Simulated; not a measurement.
DFT, PBE, plane waves, the program's default PAW files: PIr2, long cell, atoms displaced (from the phase in space group 225, mp-2082) (P7Ir14), 21 atoms. Basis and mesh were picked for this test and aren't claimed converged.

```
Item                                                      Result
------------------------------  --------------------------------
cell                            3.93, 3.93, 27.51 Å; 60, 60, 60°
distance to the nearest atom                      2.29 to 2.41 Å
task                                                single point
k mesh                                                     6×6×1
hamiltonian.xc                                               pbe
kind of files                                                paw
scf.occupations.method                               fermi_dirac
scf.occupations.width                                    0.05 eV
scf.initial_density.chi_scale                                0.1
output.forces                                               true
binding of workers (--pin)                                   off
k-point pools (--kpoint-pools)                                 1
memory maximum (--max-ram)                                  8GiB
accuracy                                        medium (default)
basis.precision                                   auto (default)
basis.xc_grid                                        2 (default)
scf.eigensolver.kind                              auto (default)
scf.convergence.dr2_threshold              3.00382e-07 (default)
scf.lower_state_search                           light (default)
k-points after symmetry                                       20
bands at the start                                           161
electrons                                                    273
plane waves at Γ                                            5943
cutoff (eV)                                                  420
FFT grid                                               27×27×192
symmetry operations                                            1
```

Settings of this run: scf.mixing.algorithm = auto, scf.mixing.preconditioner = resta, scf.algorithm = auto; 4 threads.

```
iteration  dr2 (eV)     Hψ
---------  --------  -----
1            3.21e0  11077
2            4.71e1   5295
3            1.58e2   7823
4            7.65e0   8288
5            2.68e1   4666
6            4.60e0   6625
7           9.96e-2   3095
8           9.05e-2   4058
9           7.90e-3   3139
10          1.70e-3   3243
11          1.71e-3   4303
12          7.30e-3   3661
13          9.20e-3   3430
14          9.55e-5   3141
15          1.59e-4   3280
16          1.02e-4   4346
17          1.05e-5   2977
18          1.02e-5   3010
19          3.61e-6   2968
20          5.54e-7   3241
21          1.12e-6   9101
22          4.53e-7   3411
23          4.91e-6   7509
24          5.73e-8   7782
```

It converged after 24 SCF iterations (all cycles of the run, searches included).

Question: The cycle is slow. Which setting should be changed?

Answer: This is not unique; one that fits is scf.mixing.preconditioner = ldos (8 SCF iterations (all cycles of the run, searches included)) or scf.mixing.preconditioner = auto (default) (9 SCF iterations (all cycles of the run, searches included)) or scf.mixing.preconditioner = kerker_dos (11 SCF iterations (all cycles of the run, searches included)), all else kept. The other changes of this size gave: scf.mixing.preconditioner = kerker (12); scf.mixing.preconditioner = local_kerker (13); scf.mixing.preconditioner = none (24). The first change moves the result by: energy under 0.001 meV/atom, forces (largest component) 0.046 meV/Å. Counts are of single runs.

Keys are those of the program.
